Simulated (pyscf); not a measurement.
PySCF, gas phase, ωB97X-D3(BJ)/def2-SVP geometries.

**Question.** For the elementary gas-phase step F–C•(F)–Cl + HCl -> F–C(F)(Cl)–Cl + H• (doublet surface; Cl–H broken, C–Cl formed), what barrier and reaction energy does B3LYP-D3(BJ)/def2-TZVP give, measured from the separated reactants?

**Answer.** ΔE‡ = 30.5 kcal/mol, ΔE = +27.6 kcal/mol. ωB97M-D3(BJ)/def2-TZVP gives 33.4 kcal/mol and +23.5 kcal/mol. Zero-point energy shifts the barrier by -2.1 kcal/mol. It is an atom transfer, with an imaginary mode of 1161i cm⁻¹. One saddle was located; it need not be the lowest between these sides. The angle at the transferred Cl is 173°.
